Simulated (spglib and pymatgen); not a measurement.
Ti3PbO7: monoclinic, a = 6.6095 Å, b = 3.8152 Å, c = 10.7613 Å, α = 90.00°, β = 98.14°, γ = 90.00°.

**Question.** Give the spacings of the planes (011) and (-1 -1 3) and the angle between them.

**Answer.** d(011) = 3.592 Å, d(-1 -1 3) = 2.506 Å, angle between normals 113.5°; both lie in the zone [4 -1 1].

**Question.** Compute d for (331) and (-1 3 1) and their interplanar angle.

**Answer.** d(331) = 1.085 Å, d(-1 3 1) = 1.244 Å, angle between normals 40.8°; both lie in the zone [0 -1 3].

**Question.** Give the spacings of the planes (3 0 -2) and (1 2 -1) and the angle between them.

**Answer.** d(3 0 -2) = 2.127 Å, d(1 2 -1) = 1.817 Å, angle between normals 72.6°; both lie in the zone [416].

The structure is the DFT-relaxed one (GGA, GGA+U or r2SCAN) of Materials Project entry mp-504427. (spglib and pymatgen; tolerance 0.01 Å.)
